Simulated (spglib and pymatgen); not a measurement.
# ScIn3 structure problem

```
ScIn3
1.0
    4.49569     0.00000     0.00000
    0.00000     4.49569     0.00000
    0.00000     0.00000     4.49569
Sc In
1 3
Direct
  0.00000   0.00000   0.00000
  0.00000   0.50000   0.50000
  0.50000   0.00000   0.50000
  0.50000   0.50000   0.00000
```

Q: What is the symmetry of this crystal? Give space group, standard cell and sites.

A: Cubic, point group m-3m, Pearson symbol cP4, Cu3Au type structure; the primitive cell holds 4 atoms. Sites, in one of the equivalent choices of origin:

Space group Pm-3m (No. 221); a = b = c = 4.4957 Å, α = β = γ = 90.00°

| atom | site | symmetry | x | y | z |
|---|---|---|---|---|---|
| Sc | 1a | m-3m | 0.0000 | 0.0000 | 0.0000 |
| In | 3c | 4/mm.m | 0.0000 | 0.5000 | 0.5000 |

The structure is the DFT-relaxed one (GGA, GGA+U or r2SCAN) of Materials Project entry mp-20539. Worked out with spglib and pymatgen to 0.01 Å.
